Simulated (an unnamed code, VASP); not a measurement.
# Cross-check of SiC between VASP and the unnamed code, part 2 of 2

Aim: how closely do two programs agree when they are given the same cell, functional and k mesh?

VASP 6.6.1 and the unnamed code.

So far. Step 2 (VASP: band structure, PBE): The run ends at a pressure of 2.80 GPa, with forces up to 0.0056 eV/Å.

### 3. The unnamed code: band structure, PBE

Level of this step: the unnamed code beside VASP: Kohn-Sham DFT, plane waves, PBE (unnamed code).

The unnamed code runs on its default PAW (the set named soft_2) files.

The same cell, functional, mesh and smearing now go to the unnamed code, which takes its cutoff from its data sets.

Input file input.yaml:

```yaml
crystal:
  lattice:
    - [3.0756941497, 0.0, 0.0]
    - [-1.5378470748, 2.6636292679, 0.0]
    - [0.0, 0.0, 10.07064648]
  atoms:
    - { symbol: Si, position: [0.0, 0.0, 0.18789438] }
    - { symbol: Si, position: [0.0, 0.0, 0.68789438] }
    - { symbol: Si, position: [0.3333333333, 0.6666666667, 0.43784198] }
    - { symbol: Si, position: [0.6666666667, 0.3333333333, 0.93784198] }
    - { symbol: C, position: [0.0, 0.0, 0.00046005] }
    - { symbol: C, position: [0.0, 0.0, 0.50046005] }
    - { symbol: C, position: [0.3333333333, 0.6666666667, 0.24980259] }
    - { symbol: C, position: [0.6666666667, 0.3333333333, 0.74980259] }
hamiltonian:
  xc: pbe
  pseudopotentials: { kind: paw }
kpoints:
  mp_grid: { grid: [6, 6, 2] }
  band_path:
    path:
      - [0.0, 0.0, 0.0]
      - [0.14286, 0.0, 0.0]
      - [0.28571, 0.0, 0.0]
      - [0.5, 0.0, 0.0]
      - [0.47619, 0.04762, 0.0]
      - [0.40476, 0.19048, 0.0]
      - [0.35714, 0.28571, 0.0]
      - [0.28571, 0.28571, 0.0]
      - [0.19048, 0.19048, 0.0]
      - [0.04762, 0.04762, 0.0]
      - [0.0, 0.0, 0.0]
      - [0.0, 0.0, 0.14286]
      - [0.0, 0.0, 0.35714]
      - [0.0, 0.0, 0.5]
      - [0.14286, 0.0, 0.5]
      - [0.28571, 0.0, 0.5]
      - [0.5, 0.0, 0.5]
      - [0.47619, 0.04762, 0.5]
      - [0.40476, 0.19048, 0.5]
      - [0.35714, 0.28571, 0.5]
      - [0.33333, 0.33333, 0.5]
      - [0.19048, 0.19048, 0.5]
      - [0.09524, 0.09524, 0.5]
      - [0.5, 0.0, 0.5]
      - [0.5, 0.0, 0.35714]
      - [0.5, 0.0, 0.14286]
      - [0.5, 0.0, 0.0]
      - [0.33333, 0.33333, 0.14286]
      - [0.33333, 0.33333, 0.28571]
      - [0.33333, 0.33333, 0.5]
    npoints: 1
scf:
  occupations: { method: gaussian, width: 0.01 }
  n_extra_bands: 10
output:
  forces: true
  stress: true
  eigenvalues: true
```

Started as:

```console
dft run input.yaml --threads 4 --pin off --max-ram 9216MiB --backend cpu --events-out ev --progress --plain --runs-dir out
```

Numbers of over 12 decimals in the logs are rounded to 6 here.

The program printed:

```text
scf.n_extra_bands = 10 over 16 filled bands (N_el = 32.0): the run solves 26 bands
Engine: dft, aarch64-unknown-linux-gnu
Pseudopotentials: kind: paw
Pseudopotential: Si, paw, valence charge 4, recommended cutoff 420 eV (normal), Si.paw
Pseudopotential: C, paw, valence charge 4, recommended cutoff 420 eV (normal), C.paw
Functional definition: PBE
  parameter kappa = 0.804
  parameter beta = 0.066725
  exchange = pbe_x(kappa = kappa, mu = beta*pi^2/3)
  correlation = pbe_c(beta = beta)
Crystal: 8 atoms, lattice volume = 82.504 Å³
Basis set: ecut = 420 eV, 1605 PW (Γ), exchange–correlation on 48×48×144 points (8 copies of the dense FFT grid, shifted against one another)
Bands: 26, of which v1, the nominal top of the filled ones, is band 16 counted from 1 (15 counted from 0)
Symmetry: 12 space group operations
Space group: P63mc (ITA 186), of the structure as read, at distance tolerance 4.4e-5 Å
k-points: 14 of 72
Non-local potential: Si, projectors of the file, l = 0: 2, l = 1: 2, l = 2: 2
Non-local potential: C, projectors of the file, l = 0: 2, l = 1: 2, l = 2: 1
PAW form: soft (Blöchl's): semilocal exchange-correlation on the pseudo side does not see the compensation charge
PAW one-centre angular grid: Si, 110 points (default); XC on 64 Gauss nodes
PAW one-centre angular grid: C, 110 points (default); XC on 64 Gauss nodes
Initial density: superposition of atomic densities (neutral atoms: chi_scale 0, normalization atom), corrected by the library's trained network
Initial wavefunctions: pseudopotential atomic-orbital guess
Functional: x = pbe(κ = 0.804, μ = 0.219515), c = pbe(β = 0.066725)
SCF iter   1: F=—  HF=-3548.605994 eV  |F-HF|=—  |Δ(HF+E_count)|=         —  Δρ=2.51e-3  dr2=5.35e-3  ethr=1.77e-3  ⟨swp⟩=6.3  Hψ=1973  notcnv=0
preconditioner: auto → none  [insulator: Δε(μ)=2.199 eV  Ē_g=12.491 eV  σ=0.010 eV  W_gap=1.00  n_scr=6 (ndim 8)  ℏωp=23.1 eV  f_vac=0.000  D(μ)=0.00/eV (n_scr^D=0)  ε∞_Penn≈4.4]
SCF iter   2: F=—  HF=-3548.605986 eV  |F-HF|=—  |Δ(HF+E_count)|=   8.13e-6  Δρ=7.41e-4  dr2=2.25e-4  ethr=1.67e-5  ⟨swp⟩=2.4  Hψ=749  notcnv=0  defer=56
SCF iter   3: F=—  HF=-3548.606201 eV  |F-HF|=—  |Δ(HF+E_count)|=   2.15e-4  Δρ=2.78e-4  dr2=2.58e-5  ethr=7.04e-7  ⟨swp⟩=2.4  Hψ=552  notcnv=0  defer=56
SCF iter   4: F=—  HF=-3548.606166 eV  |F-HF|=—  |Δ(HF+E_count)|=   3.47e-5  Δρ=2.56e-5  dr2=3.63e-7  ethr=8.07e-8  ⟨swp⟩=2.1  Hψ=515  notcnv=0  defer=56
SCF iter   5: F=—  HF=-3548.606167 eV  |F-HF|=—  |Δ(HF+E_count)|=   5.96e-7  Δρ=7.40e-6  dr2=1.29e-7  ethr=1.13e-9  ⟨swp⟩=2.0  Hψ=523  notcnv=0  defer=56
SCF iter   6: F=-3548.606167 eV  HF=-3548.606167 eV  |F-HF|=9.09e-10  |Δ(HF+E_count)|=   1.55e-8  Δρ=2.28e-6  dr2=4.67e-9  ethr=3.13e-10  ⟨swp⟩=8.6  Hψ=1508  notcnv=0
SCF 1 converged in 6 iterations: F = -3548.606167 eV  dr2 = 4.67e-9
  greatest PAW one-centre occupation: 0.646 electrons in one spin orbital (limit 2), on the C atom at site 7 (counted from 0), in its partial waves of l = 0
NSCF: frozen V_eff on 30 k-points
SCF converged after 6 iterations
Free energy (F): -3548.606167 eV
Harris-Foulkes:  -3548.606167 eV  (|F-HF|=9.09e-10)
Internal energy: -3548.606167 eV  (E = F + TS)
E sigma→0 (E₀):  -3548.606167 eV
Fermi energy:    10.703687 eV
--- Per-component energies (eV) ---
  E_band       = 115.888785
  E_kinetic    = 543.757411
  E_local      = -418.623872  (includes V_loc(G=0)·N_el)
  E_nonlocal   = 207.466714
  E_hartree    = 129.034995
  E_xc         = -422.298929
  E_vxc        = -437.858273  (∫ρ·V_xc dr)
  E_paw        = -2448.421234  (= ΣΔE_a)
  E_vpaw       = -36.923192  (= ΣTr[D̂ρ^β])
  E_aug_tail   = 0.000057  (compensation charges beyond the density's cutoff)
  E_ewald      = -1139.521310
  E_smearing   = -0.000000  (= −TS)
  E_closure    = -0.000000  (closes the sum)
  Σ components = -3548.606167   (vs F -3548.606167, Δ=0.00e0)
--- Forces (eV/Å), atoms counted from 1 ---
  atom   1  Si     0.00000000    -0.00000000     0.00673383
  atom   2  Si    -0.00000000     0.00000000     0.00673383
  atom   3  Si    -0.00000000    -0.00000000     0.00035901
  atom   4  Si     0.00000000     0.00000000     0.00035901
  atom   5  C      0.00000000     0.00000000    -0.00592106
  atom   6  C      0.00000000    -0.00000000    -0.00592106
  atom   7  C     -0.00000000    -0.00000000    -0.00117101
  atom   8  C      0.00000000     0.00000000    -0.00117101
  max |Σ_I F_I| component: 1.55e-6 eV/Å
--- Stress (GPa, compression-positive) ---
        4.025837       0.000000       0.000000
        0.000000       4.025837      -0.000000
        0.000000      -0.000000       3.753138
  P = ⅓ Tr σ = 3.9349 GPa (39.349 kbar)
--- Band table (eV; the first three rows and the last of 14) ---
  k-point 0: bands = [... 12 lower, 9.0079, 9.5392, 9.5917, 9.5917, 14.6998, 15.2785, 15.8932, 15.9238, ... 6 higher]
  k-point 1: bands = [... 12 lower, 9.3853, 9.3853, 9.3853, 9.3853, 14.9083, 14.9083, 16.3668, 16.3668, ... 6 higher]
  k-point 2: bands = [... 12 lower, 8.3657, 8.4272, 9.2060, 9.3454, 14.3729, 15.0598, 15.3370, 16.4075, ... 6 higher]
  k-point 13: bands = [... 12 lower, 6.8363, 6.8363, 7.1386, 7.1386, 12.8315, 12.8315, 16.2794, 16.2794, ... 6 higher]
```

Wall time 3.2 s (4 threads of Arm Neoverse N1, shared host); peak memory 0.33 GiB; 11 s of CPU time.

### 4. Differences

Known differences besides the potentials themselves: the cutoff is 420 eV in the unnamed code and 440 eV in VASP; VASP leaves aspherical gradient terms in its spheres out (LASPH is not set), the unnamed code keeps them. Total energies have different zeros and are not compared.

Both answers:

```csv
quantity,unnamed code,VASP,difference
gap over the path points (eV),2.224,2.219,+0.005
```

Levels at points of the path, from each program's valence-band top (eV; 4 filled, then empty):

```csv
k (reciprocal lattice),unnamed code,VASP
0.000 0.000 0.000,-0.58 -0.05 0.00 0.00 5.11 5.69 6.30,-0.58 -0.05 0.00 0.00 5.11 5.68 6.31
0.143 0.000 0.000,-1.11 -1.03 -0.29 -0.17 5.07 5.75 5.93,-1.11 -1.04 -0.29 -0.18 5.07 5.75 5.92
0.286 0.000 0.000,-1.84 -1.81 -1.07 -0.68 3.42 3.81 4.83,-1.85 -1.81 -1.07 -0.68 3.42 3.81 4.83
0.500 0.000 0.000,-2.36 -2.22 -1.58 -1.12 2.22 2.36 4.23,-2.37 -2.23 -1.58 -1.12 2.22 2.35 4.22
0.476 0.048 0.000,-2.54 -2.09 -1.60 -1.28 2.35 2.57 4.44,-2.54 -2.09 -1.61 -1.28 2.34 2.56 4.43
0.405 0.190 0.000,-3.21 -2.89 -2.04 -1.81 3.31 4.18 4.62,-3.21 -2.89 -2.04 -1.81 3.30 4.17 4.61
0.357 0.286 0.000,-4.04 -3.02 -2.63 -1.69 3.88 4.00 5.21,-4.04 -3.02 -2.63 -1.69 3.87 4.00 5.20
0.286 0.286 0.000,-3.77 -2.64 -2.64 -1.77 3.70 4.19 4.99,-3.78 -2.64 -2.64 -1.77 3.70 4.19 4.99
0.190 0.190 0.000,-2.55 -2.42 -2.01 -1.24 4.27 4.85 5.08,-2.55 -2.42 -2.01 -1.24 4.27 4.85 5.07
0.048 0.048 0.000,-0.81 -0.37 -0.13 -0.09 5.49 6.00 6.23,-0.82 -0.37 -0.13 -0.08 5.49 6.00 6.23
```

Among the levels compared at these points, filled levels agree within 4 meV and empty ones within 9 meV. Not compared: the pressure (VASP's GW data sets at this cutoff don't carry it).

### 5. What the set-up changes

Further runs change the set-up of one program: the unnamed code's method, potentials or start, or VASP's data sets, cutoff or form of LDA. The table gives the unnamed code less VASP for each quantity, since a change that brings one quantity closer may part another.

```csv
run,r.m.s. force difference (meV/Å),gap over the path points (eV)
as above,0.47,0.0051
The unnamed code's all-electron LAPW method,0.39,0.0045
The unnamed code's larger PAW set (cutoff 800 eV),0.36,0.0046
norm-conserving potentials (cutoff 1116 eV),0.64,-0.0045
```

Wall times of the further runs, in the table's order: the unnamed code 38 s, the unnamed code 9.1 s and the unnamed code 10 s, on 4 threads of Arm Neoverse N1, shared host.

### 6. What came out

```yaml
difference_in_gap_over_the_path_points_band_structure_pbe: 0.0051 eV
```

In words: The difference in gap over the path points is 0.0051 eV (band structure, PBE), within the 0.08 eV picked in this series as the mark of a large difference. Band structure, PBE, norm-conserving potentials (cutoff 1116 eV): r.m.s. force difference goes from 0.47 to 0.64 meV/Å; the difference in gap over the path points goes from 0.0051 to -0.0045 eV. 1 further run of this series is not shown here. How closely two codes agree says nothing of how well the functional describes the real material.

[Lines on the potential files, build, host, timing and source positions are cut from VASP's logs without a mark.]

[Logs are printed without paths, hosts, clocks, repeated set-up lines and the standing remarks that a program may print on its own settings, such as how far it seeks lower states.]

[Hosts, paths, dates, database ids (printed as entryN), source tags and the programs' standing remarks are cut or masked in the printed files.]
